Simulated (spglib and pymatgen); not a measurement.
Space group P4/nmm, origin choice 1 (No. 129); a = b = 4.465 Å, c = 7.901 Å, α = β = γ = 90.00°

| atom | site | symmetry | x | y | z |
|---|---|---|---|---|---|
| Sr | 2c | 4mm | 0.5000 | 0.0000 | 0.3255 |
| Al | 2a | -4m2 | 0.0000 | 0.0000 | 0.0000 |
| Al | 2c | 4mm | 0.0000 | 0.5000 | 0.2021 |

The cell is strained by -2 % along [110]; perpendicular directions and fractional coordinates are kept.

Q: Which space group has the crystal after this change?

A: Orthorhombic, point group mmm (order 8, from 16), Pearson symbol oS12. (No energy is implied.) Sites in one of the equivalent settings:

Space group Cmme (No. 67); a = 6.189 Å, b = 6.315 Å, c = 7.901 Å, α = 90.00°, β = 90.00°, γ = 90.00°

| atom | site | symmetry | x | y | z |
|---|---|---|---|---|---|
| Sr | 4g | mm2 | 0.0000 | 0.2500 | 0.6745 |
| Al | 4a | 222 | 0.2500 | 0.0000 | 0.0000 |
| Al | 4g | mm2 | 0.0000 | 0.2500 | 0.2021 |

Structure: Materials Project mp-1071777, relaxed with DFT. Worked out with spglib and pymatgen to 0.01 Å.
